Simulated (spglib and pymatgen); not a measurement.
Space group Imma (No. 74); a = 5.391 Å, b = 5.464 Å, c = 7.697 Å, α = 90.00°, β = 90.00°, γ = 90.00°

```
atom  site  symmetry       x       y       z
----  ----  --------  ------  ------  ------
Ce      4e       mm2  0.0000  0.2500  0.1284
Ir      4b     2/m..  0.0000  0.0000  0.5000
Pt      4d     .2/m.  0.2500  0.2500  0.7500
```

Do the factor-group analysis of the Γ-point phonons.

Point group mmm, 6 atoms in the primitive cell, 18 modes. Γ = Ag + B2g + B3g + 2Au + 5B1u + 4B2u + 4B3u. Acoustic: B1u + B2u + B3u. IR active: 4B1u + 3B2u + 3B3u. Raman active: Ag + B2g + B3g. Silent: 2Au. (Labels as in phonopy's character tables, standard setting.)

Structure: Materials Project mp-1226519, relaxed with DFT. Worked out with spglib and pymatgen to 0.01 Å.
